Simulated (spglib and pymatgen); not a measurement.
H$_{2}$: tetragonal, a = 3.3831 Å, b = 3.3831 Å, c = 4.1170 Å, α = 90.00°, β = 90.00°, γ = 90.00°.

### Question
Give the spacings of the planes (120) and (3 -1 2) and the angle between them.

### Answer
d(120) = 1.513 Å, d(3 -1 2) = 0.949 Å, angle between normals 82.8°; both lie in the zone [4 -2 -7].

### Question
Give the spacings of the planes (3 2 -2) and (0 3 -1) and the angle between them.

### Answer
d(3 2 -2) = 0.854 Å, d(0 3 -1) = 1.088 Å, angle between normals 53.4°; both lie in the zone [439].

### Question
Give the spacings of the planes (133) and (3 2 -1) and the angle between them.

### Answer
d(133) = 0.844 Å, d(3 2 -1) = 0.915 Å, angle between normals 61.9°; both lie in the zone [-9 10 -7].

Structure: Materials Project mp-632291, relaxed with DFT. Worked out with spglib and pymatgen to 0.01 Å.
